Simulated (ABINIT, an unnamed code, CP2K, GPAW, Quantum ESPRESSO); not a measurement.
**One structure in several programs: Hf₂Al₃Au (P1, 6 atoms in the cell)**

Self-consistent single point.

```
CELL_PARAMETERS angstrom
      2.64712     1.52832     4.24390
     -2.64712     1.52832     4.24390
      0.00000    -3.05663     4.24390
ATOMIC_POSITIONS crystal
  Hf 0.36168 0.37738 0.38965
  Hf 0.62696 0.60309 0.61763
  Al 0.50284 0.00654 0.00027
  Al 0.01356 0.50466 0.99088
  Al 0.99468 0.01992 0.48797
  Au 0.00030 0.98841 0.01359
```

All programs got the same cell, k-point mesh and kind of occupations (in the unnamed code's words: kpoints.mp_grid.grid = 4 4 4; scf.occupations.method = fermi_dirac; scf.occupations.width = 0.0073 Ry); potentials, basis and cutoffs are each program's usual ones.

```
code                                                                                             model  pressure (GPa)  largest force (eV/Å)       cutoff
----------------  ------------------------------------------------------------------------------------  --------------  --------------------  -----------
unnamed                                                            LDA (PW92), PAW files made with PBE           -4.02                 0.856      default
Quantum ESPRESSO                                   LDA (PZ), GBRV 1.5 ultrasoft (LDA) pseudopotentials           -4.30                 0.878        40 Ry
ABINIT                                                              LDA (PW92), PAW (JTH v2.0 LDA PAW)           -4.12                 0.861        26 Ha
GPAW                                     LDA (Perdew-Wang 92), GPAW PAW datasets LDA (gpaw-data 1.0.1)           -3.44                 0.869       550 eV
CP2K              LDA (Pade form), GPW, DZVP-MOLOPT-SR-GTH basis, GTH-PADE potentials (GTH_POTENTIALS)          -11.89                 0.670  grid 500 Ry
```

Size of the force on each atom (eV/Å): Sizes of forces hide their directions.

```
code                Hf1    Hf2    Al3    Al4    Al5    Au6
----------------  -----  -----  -----  -----  -----  -----
unnamed           0.523  0.856  0.374  0.476  0.698  0.436
Quantum ESPRESSO  0.529  0.878  0.380  0.483  0.702  0.435
ABINIT            0.522  0.861  0.377  0.478  0.698  0.433
GPAW              0.530  0.869  0.380  0.486  0.707  0.445
CP2K              0.478  0.670  0.314  0.442  0.635  0.337
```

The spread over the programs that give each value: pressure within 8.45 GPa; largest force within 0.208 eV/Å.

The starting cell comes from a database of computed structures (which also holds hypothetical and non-ambient phases and stackings), without a prior relaxation at this level. Its atoms were displaced at random from the sites of space group no. 166. On the unnamed code's run: Spin-orbit coupling is off. In the base run, with a pressure of about -4 GPa the cell is away from its equilibrium volume at this level.

Why do the programs differ, and what cannot be compared?

Differences of this kind can come from the potentials, where these differ, and from what each basis and cutoff leave unconverged. The valence holds different numbers of electrons (unnamed code 80, Quantum ESPRESSO 44, ABINIT 44, GPAW 44, CP2K 44). The zero of total energies and Fermi levels follows the potentials and each program's conventions, so they are not compared here. CP2K uses small atom-centred bases, whose incompleteness enters pressures, forces and empty levels differently from a plane-wave cutoff. The unnamed code's pressure is given at a fixed set of plane waves, as the other plane-wave codes print theirs; with its correction for the finite basis it is -3.99 GPa. The unnamed code's smearing width was typed in Ry to four decimals, so it matches the others to a few per cent. The same LDA comes in different parametrisations, which differ slightly. In the pressure, CP2K (by 7.81) lies more than 1 GPa from the median of the plane-wave programs. In the force vectors, CP2K (by 0.220) lies more than 0.08 eV/Å from the median of the plane-wave programs.

Left out of this page: Elk (not drawn, or without a comparable value); FLEUR (stopped by limits of time or memory).

Keys are those of the unnamed code.
